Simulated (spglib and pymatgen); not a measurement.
## Li6FeCl8: one structure

```cif
data_Cl32Fe4Li24
_chemical_formula_sum 'Li24 Fe4 Cl32'
_space_group_name_H-M_alt 'Fm-3m'
_space_group_IT_number 225
_space_group_name_Hall '-F 4 2 3'
_cell_length_a 10.32214
_cell_length_b 10.32214
_cell_length_c 10.32214
_cell_angle_alpha 90.000
_cell_angle_beta 90.000
_cell_angle_gamma 90.000
loop_
_atom_site_label
_atom_site_type_symbol
_atom_site_symmetry_multiplicity
_atom_site_Wyckoff_symbol
_atom_site_fract_x
_atom_site_fract_y
_atom_site_fract_z
_atom_site_occupancy
Li1 Li 24 d 0.00000 0.25000 0.25000 1
Fe1 Fe 4 a 0.00000 0.00000 0.00000 1
Cl1 Cl 8 c 0.25000 0.25000 0.25000 1
Cl2 Cl 24 e 0.00000 0.00000 0.24011 1
```

Question: Treat the ions as point charges Li +1, Fe +2, Cl -1: what are the Madelung potentials and the lattice sum per formula unit?

Answer: Ewald energy -84.85 eV per Li6FeCl8 (-8187 kJ/mol). Potentials: Li (24d) -9.74 V, Fe (4a) -15.71 V, Cl (8c) 9.76 V, Cl (24e) 10.05 V (zero of potential: the cell average). This is the point-charge term alone, without repulsion, polarisation or covalency.

Structure: Materials Project mp-28828, relaxed with DFT. (spglib and pymatgen; tolerance 0.01 Å.)
